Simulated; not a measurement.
CH2S, SMILES `[CH]S` (excited triplet; H–C–S–H torsion 98°) (charge 0, multiplicity 3). This triplet is an excited state, 0.81 eV above the relaxed singlet at the level composite: frozen-core CCSD(T) with HF/cc-pVQZ and the correlation energy extrapolated as X^-3 from cc-pVTZ and cc-pVQZ, plus CCSDT(Q) minus CCSD(T) in cc-pVDZ // PBE0-D3(BJ)/def2-TZVP.

Cartesian coordinates (Å):
```xyz
4

C     -0.7394     0.1686     0.2744
S      0.7717     0.5995    -0.3020
H     -1.5537    -0.3699    -0.1991
H      1.5214    -0.3982     0.2267
```
Charge 0, spin multiplicity 3.

Frozen-core energies in cc-pVDZ from the program at a geometry from PBE0-D3(BJ)/def2-TZVP; the HF reference has <S^2> = 2.02 and the T1 diagnostic is 0.023.

```csv
level,energy (Ha)
HF,-436.46486
MP2,-436.68723
CCSD,-436.72087
```

### Question
Estimate the energies of CCSD(T), CCSDT and CCSDT(Q), and give each level's difference from CCSDT(Q).

### Answer

| level | energy (Ha) | difference from CCSDT(Q) (mHa) |
|---|---|---|
| MP2 | -436.68723 | 42.19 |
| CCSD | -436.72087 | 8.55 |
| CCSD(T) | -436.72795 | 1.47 |
| CCSDT | -436.72893 | 0.49 |
| CCSDT(Q) | -436.72943 | 0.00 |
